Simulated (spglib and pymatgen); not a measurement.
Space group I4cm (No. 108); a = 9.0450 Å, b = 9.0450 Å, c = 9.2180 Å, α = 90.00°, β = 90.00°, γ = 90.00°

```
atom  site  symmetry       x       y       z
----  ----  --------  ------  ------  ------
V       4a       4..  0.0000  0.0000  0.3961
Zn      8c       ..m  0.1190  0.3810  0.2343
P       8c       ..m  0.3071  0.1929  0.3800
O       4a       4..  0.0000  0.0000  0.0721
O       8c       ..m  0.3960  0.1040  0.2644
O      16d         1  0.1375  0.1720  0.3461
O       8c       ..m  0.1501  0.3499  0.0315
```

Q: Do the factor-group analysis of the Γ-point phonons.

A: Point group 4mm, 28 atoms in the primitive cell, 84 modes. Γ = 13A1 + 9A2 + 7B1 + 11B2 + 22E. Acoustic: A1 + E. IR active: 12A1 + 21E. Raman active: 12A1 + 7B1 + 11B2 + 21E. Silent: 9A2. (Labels as in phonopy's character tables, standard setting.)

Structure: Materials Project mp-556898, relaxed with DFT. (spglib and pymatgen; tolerance 0.01 Å.)
